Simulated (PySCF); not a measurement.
Gas-phase reaction: GaF3 + BrF = GaBr + 2 F2

Method: PySCF energies plus ideal-gas RRHO corrections (1 bar). † marks an energy on the PBE0/def2-TZVP geometry and frequencies. CCSD(T) freezes the core. All species are closed-shell singlets. B3LYP is the form with VWN-RPA correlation. Br, Ga: all electrons, no relativistic terms. CCSD(T) isn't extrapolated to the basis-set limit; its ΔH°(298 K) is 901.4 kJ in def2-SVP and 929.6 kJ in def2-TZVPP. The harmonic model lacks anharmonicity and excited electronic states, which grow with temperature; levels with a mode under 35 cm⁻¹ are left out.

ΔH° and ΔS° at 298 K: B3LYP/def2-TZVP† 887 kJ, 134 J/K; BLYP/def2-TZVP† 845 kJ, 134 J/K; CCSD(T)/def2-SVP† 901 kJ, 134 J/K; CCSD(T)/def2-TZVPP† 930 kJ, 134 J/K; HF/def2-TZVP† 990 kJ, 134 J/K.

**Question.** With the heat capacities included, give log10 K (1 bar) at 600, 800, 1000, 1400, 2500 K from B3LYP/def2-TZVP†, BLYP/def2-TZVP†, CCSD(T)/def2-SVP†, CCSD(T)/def2-TZVPP†, HF/def2-TZVP†.

**Answer.** 
```csv
T (K),B3LYP/def2-TZVP†,BLYP/def2-TZVP†,CCSD(T)/def2-SVP†,CCSD(T)/def2-TZVPP†,HF/def2-TZVP†
600,-70.3,-66.6,-71.5,-74.0,-79.2
800,-51.0,-48.3,-51.9,-53.8,-57.7
1000,-39.5,-37.3,-40.2,-41.7,-44.8
1400,-26.3,-24.8,-26.9,-27.9,-30.2
2500,-12.0,-11.1,-12.3,-12.9,-14.1
```
